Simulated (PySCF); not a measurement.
Gas-phase reaction: 2 (CH3)3SiOH + 3 SiH2 + CH → 2 HCO + 5 CH3SiH2

Energies from PySCF, thermal terms from the rigid-rotor harmonic-oscillator model, ideal gas at 1 bar. † marks an energy on the PBE0/def2-TZVP geometry and frequencies. Open shells (unrestricted): CH (multiplicity 2, electronic degeneracy 4), HCO (multiplicity 2), CH3SiH2 (multiplicity 2); the rest are closed-shell singlets. Spin-orbit splitting is ignored; it lowers the true energy and changes the entropy of CH. CH3SiH2: computed as isolated molecules; such fragments, hydroxides, amides, oligomers or adducts are transient or little studied in the gas. The harmonic model lacks anharmonicity and excited electronic states, which grow with temperature; levels with a mode under 35 cm⁻¹ are left out. Internal rotation in (CH3)3SiOH, CH3SiH2 is treated as a harmonic vibration of one conformer, which makes the entropy rough. Warning, spin contamination: CH (BLYP/def2-TZVP†, PBE/def2-TZVP†, PBE0/def2-SVP†, ωB97M-V/def2-TZVP†).

ΔH° and ΔS° at 298 K: BLYP/def2-TZVP† 220 kJ, 240 J/K; PBE/def2-TZVP† 194 kJ, 240 J/K; PBE0/def2-SVP† 185 kJ, 240 J/K; ωB97M-V/def2-TZVP† 384 kJ, 240 J/K.

**Question.** With the heat capacities included, give log10 K (1 bar) at 600, 1000, 1400, 2000, 2500 K from BLYP/def2-TZVP†, PBE/def2-TZVP†, PBE0/def2-SVP†, ωB97M-V/def2-TZVP†.

**Answer.** 
| T (K) | BLYP/def2-TZVP† | PBE/def2-TZVP† | PBE0/def2-SVP† | ωB97M-V/def2-TZVP† |
|---|---|---|---|---|
| 600 | -6.9 | -4.6 | -3.8 | -21.2 |
| 1000 | 0.3 | 1.7 | 2.2 | -8.2 |
| 1400 | 3.3 | 4.3 | 4.6 | -2.8 |
| 2000 | 5.5 | 6.2 | 6.4 | 1.2 |
| 2500 | 6.5 | 7.0 | 7.2 | 3.0 |
